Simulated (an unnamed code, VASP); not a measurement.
# Cross-check of HgICl (1T-HgClI bilayer, like faces together) between VASP and the unnamed code, part 2 of 2

Aim: how closely do two programs agree when they are given the same cell, functional and k mesh? Of the first pair: The structure shown is the start of the unnamed-code relaxation below; VASP solves that cell, so the two are compared at the walk's first step.

VASP 6.6.1 and the unnamed code.

So far: Starting point; the unnamed code: relaxation, PBEsol with D3(BJ); VASP: single point, PBEsol with D3(BJ), start cell, pair 1.

## 4. Side by side

Known differences besides the potentials themselves: the unnamed code cuts the interaction across the vacuum, VASP repeats the sheet with a dipole correction (LDIPOL); the data sets hold 88 valence electrons in the unnamed code (on its default PAW (the set named soft_2) files) and 52 in VASP; the cutoff is 420 eV in the unnamed code and 400 eV in VASP; the unnamed code makes its cores anew for this functional, VASP keeps those of its PBE data sets. Total energies have different zeros and are not compared.

Forces (eV/Å; atoms numbered as in POSCAR):

```tsv
atom	unnamed code x, y, z	VASP x, y, z
I1	0.000, 0.000, -4.341	0.000, 0.000, -4.501
I2	0.000, 0.000, 4.342	0.000, 0.000, 4.501
Hg3	0.000, 0.000, -1.604	0.000, 0.000, -1.701
Hg4	0.000, 0.000, 1.600	0.000, 0.000, 1.698
Cl5	0.000, 0.000, 6.063	0.000, 0.000, 6.319
Cl6	0.000, 0.000, -6.060	0.000, 0.000, -6.317
```

The forces differ by 106 meV/Å r.m.s., which is 4.0 % of the r.m.s. force of 2.647 eV/Å (both taken over all components). Where the cell holds vacuum, a pressure given here is an average over it and none of the material.

## 5. Other set-ups

Further runs change the set-up of one program: the unnamed code's method, potentials or start, or VASP's data sets, cutoff or form of LDA. The table gives that difference for each run.

```tsv
run	r.m.s. force difference (meV/Å)
as above	106
VASP with the data sets I_sv_GW, Hg and Cl and a cutoff of 520 eV	103
```

## 6. The unnamed code: relaxation, PBEsol with D3(BJ)

This run makes the geometry at which the two programs are then compared.

The structure compared here is the end of the unnamed-code relaxation.

This is the run of step 2 again, met here at its other cell.

## 7. VASP: single point, PBEsol with D3(BJ), relaxed cell, pair 2

The same cell, functional, mesh and smearing now go to VASP, with its own data sets.

The input, INCAR:

```
SYSTEM = HgICl
PREC = Accurate
ENCUT = 400
EDIFF = 1E-06
NELM = 120
ISMEAR = -1
SIGMA = 0.05
LREAL = .FALSE.
ALGO = Normal
GGA = PS
IVDW = 12
NBANDS = 32
LORBIT = 11
LWAVE = .FALSE.
LCHARG = .FALSE.
ISIF = 2
LDIPOL = .TRUE.
IDIPOL = 3
DIPOL = 0.5 0.5 0.5
LVHAR = .TRUE.
LASPH = .TRUE.
GGA_COMPAT = .FALSE.
EFERMI = MIDGAP
NELMDL = -8
KPAR = 2
```

The input, POSCAR:

```
HgICl
1.0
    4.0624274597      0.0000000000      0.0000000000
   -2.0312137298      3.5181653811      0.0000000000
    0.0000000000      0.0000000000     48.8112202396
I Hg Cl
2 2 2
Direct
    0.6666666667      0.3333333333      0.4095341829
    0.0000000000      1.0000000000      0.5904663738
    0.0000000000      1.0000000000      0.4459907663
    0.3333333334      0.6666666666      0.5540144013
    0.3333333334      0.6666666666      0.4738336865
    0.6666666667      0.3333333333      0.5261605892
```

The input, KPOINTS:

```
Automatic mesh
0
Gamma
12 12 1
0 0 0
```

Potentials, in the order of the species: I, Hg and Cl (PBE family, release 64).

Started as:

```console
> mpirun -np 2 vasp_std
```

Numbers of over 12 decimals in the logs are rounded to 6 here.

Output:

```text
[banner, memory and clock lines left out]
running    2 mpi-ranks, on    1 nodes
[...]
[... a notice as in an earlier step ...]

 LDA part: xc-table for (Slater+PW92), standard interpolation
 POSCAR, INCAR and KPOINTS ok, starting setup
[...]
entering main loop
       N       E                     dE             d eps       ncg     rms          rms(c)
DAV:   1     0.442814706152E+03    0.44281E+03   -0.15074E+04  1248   0.957E+02
DAV:   2     0.536149628181E+02   -0.38920E+03   -0.37826E+03  1784   0.221E+02
DAV:   3    -0.960992529013E+01   -0.63225E+02   -0.62619E+02  1328   0.982E+01
DAV:   4    -0.117659837911E+02   -0.21561E+01   -0.21486E+01  1560   0.213E+01
[...]
DAV:  20    -0.107939234341E+02   -0.22988E-05   -0.12234E-07   920   0.263E-03    0.129E-03
DAV:  21    -0.107939247157E+02   -0.12816E-05   -0.43974E-08  1032   0.106E-03    0.439E-04
DAV:  22    -0.107939254507E+02   -0.73503E-06   -0.32683E-09   936   0.495E-04
   1 F= -.12116821E+02 E0= -.12116821E+02  d E =-.102182E-06
```

Parts of OUTCAR (step 7):

```text
 Edisp (eV)   -1.32290

  Total       0.19861     0.19861     0.15843     0.00000     0.00000     0.00000
  in kB       0.45613     0.45613     0.36386     0.00000     0.00000     0.00000
  external pressure =        0.43 kB  Pullay stress =        0.00 kB

 POSITION                                       TOTAL-FORCE (eV/Angst)
 -----------------------------------------------------------------------------------
      2.03121      1.17272     19.98986         0.000000     -0.000000     -0.030827
      0.00000      0.00000     28.82138         0.000000     -0.000000      0.031400
      0.00000      0.00000     21.76935         0.000000      0.000000     -0.006337
      0.00000      2.34544     27.04212         0.000000     -0.000000      0.006807
      0.00000      2.34544     23.12840         0.000000     -0.000000      0.035653
      2.03121      1.17272     25.68254        -0.000000     -0.000000     -0.036696
 -----------------------------------------------------------------------------------
    total drift:                               -0.000001      0.000001     -0.000132

  FREE ENERGIE OF THE ION-ELECTRON SYSTEM (eV)
  ---------------------------------------------------
  free  energy   TOTEN  =       -12.1168213643 eV

  energy  without entropy=      -12.1168212621  energy(sigma->0) =      -12.11682131

[... 1 part as in an earlier step ...]

[... 2 further parts left out ...]
[key lines of the parts left out:]
E-fermi :  -3.0843
```

## 8. Side by side

What differs besides the data sets and the points named for the pairs above, as far as they apply: the data sets hold 88 valence electrons in the unnamed code (on its default PAW (the set named soft_2) files) and 52 in VASP. Total energies have different zeros and are not compared.

The two programs side by side:

```tsv
quantity	unnamed code	VASP	difference
gap on the k mesh (eV)	1.362	1.347	+0.014
```

The largest component of a force difference here is 40 meV/Å. A gap on the mesh is an upper bound, since the band edges may lie between its points; neither run holds spin-orbit coupling, which can move the band edges of a compound of Hg. Where the cell holds vacuum, a pressure given here is an average over it and none of the material.

## 9. What came out

```yaml
r_m_s_force_difference_single_point_pbesol_with_d3_bj_start_cell_pair_1: 4.0 % of the r.m.s. force
r_m_s_force_difference_single_point_pbesol_with_d3_bj_relaxed_cell_pair_2: 18 meV/Å
```

The r.m.s. force difference is 18 meV/Å (single point, PBEsol with D3(BJ), relaxed cell, pair 2), beyond the 12 meV/Å picked in this series as the mark of a large difference. The data sets hold unlike numbers of valence electrons (88 in the unnamed code and 52 in VASP), so part of the differences may come from the potentials. For single point, PBEsol with D3(BJ), start cell, pair 1, no further run moves any of the tabulated differences by more than a quarter of its size. What causes the difference of the single point, PBEsol with D3(BJ), relaxed cell, pair 2 pair stays open here. Such differences can come from data sets, numerical settings and the points named under the comparisons, not from the functional's error against experiment.

[Lines on the potential files, build, host, timing and source positions are cut from VASP's logs without a mark.]

[Logs are printed without paths, hosts, clocks, repeated set-up lines and the standing remarks that a program may print on its own settings, such as how far it seeks lower states.]

[Hosts, paths, dates, database ids (printed as entryN), source tags and the programs' standing remarks are cut or masked in the printed files.]

[VASP runs that did not converge can be left out without a line of their own.]
